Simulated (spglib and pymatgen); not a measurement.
```
CELL_PARAMETERS angstrom
      5.14859    -1.84145     0.00000
      5.14859     1.84145     0.00000
     -4.21380     0.00000     7.27729
ATOMIC_POSITIONS crystal
  Nb 0.84771 0.84771 0.80930
  Nb 0.15229 0.15229 0.19070
  Sb 0.59492 0.59492 0.89007
  Sb 0.40508 0.40508 0.10993
  Sb 0.14866 0.14866 0.53573
  Sb 0.85134 0.85134 0.46427
```

**Question.** Compute the reciprocal basis b1, b2, b3 (a_i·b_j = 2π δ_ij).

**Answer.** rows in 1/Å:
```
 0.6102  -1.7060   0.3533
 0.6102   1.7060   0.3533
 0.0000   0.0000   0.8634
```

Zone volume 1.798 Å⁻³.

**Question.** Reduce the Γ-centred 14×14×6 Monkhorst–Pack mesh by symmetry and time reversal: how many points are left?

**Answer.** 324 of 1176.

Coordinates from mp-1969 of the Materials Project (computed, not measured). By spglib and pymatgen, symprec 0.01 Å.
